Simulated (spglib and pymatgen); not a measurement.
Consider the following.

```cif
data_Nb8O10
_chemical_formula_sum 'Nb8 O10'
_space_group_name_H-M_alt 'P 1'
_space_group_IT_number 1
_cell_length_a 6.71562
_cell_length_b 6.71562
_cell_length_c 4.84182
_cell_angle_alpha 90.000
_cell_angle_beta 90.000
_cell_angle_gamma 90.000
loop_
_space_group_symop_operation_xyz
  'x, y, z'
loop_
_atom_site_label
_atom_site_type_symbol
_atom_site_fract_x
_atom_site_fract_y
_atom_site_fract_z
_atom_site_occupancy
Nb1 Nb 0.00000 0.29612 0.29570 1
Nb2 Nb 0.20388 0.50000 0.79570 1
Nb3 Nb 0.00000 0.70388 0.29570 1
Nb4 Nb 0.79612 0.50000 0.79570 1
Nb5 Nb 0.50000 0.20388 0.20430 1
Nb6 Nb 0.70388 0.00000 0.70430 1
Nb7 Nb 0.50000 0.79612 0.20430 1
Nb8 Nb 0.29612 0.00000 0.70430 1
O1 O 0.28642 0.28642 0.50000 1
O2 O 0.21358 0.78642 0.00000 1
O3 O 0.71358 0.71358 0.50000 1
O4 O 0.78642 0.21358 0.00000 1
O5 O 0.21358 0.21358 0.00000 1
O6 O 0.28642 0.71358 0.50000 1
O7 O 0.78642 0.78642 0.00000 1
O8 O 0.71358 0.28642 0.50000 1
O9 O 0.00000 0.00000 0.50000 1
O10 O 0.50000 0.50000 0.00000 1
```

Q: Determine the space group and list the independent atoms.

A: Tetragonal, point group 4/mmm, Pearson symbol tP18; the primitive cell holds 18 atoms. Sites, in one of the equivalent choices of origin:

Space group P4₂/nmc, origin choice 1 (No. 137); a = 6.716 Å, b = 6.716 Å, c = 4.842 Å, α = 90.00°, β = 90.00°, γ = 90.00°

| atom | site | symmetry | x | y | z |
|---|---|---|---|---|---|
| Nb | 8g | .m. | 0.0000 | 0.2961 | 0.2957 |
| O | 8f | ..2 | 0.2136 | 0.2136 | 0.0000 |
| O | 2b | -4m2 | 0.0000 | 0.0000 | 0.5000 |

The structure is the DFT-relaxed one (GGA, GGA+U or r2SCAN) of Materials Project entry mp-28212. Worked out with spglib and pymatgen to 0.01 Å.
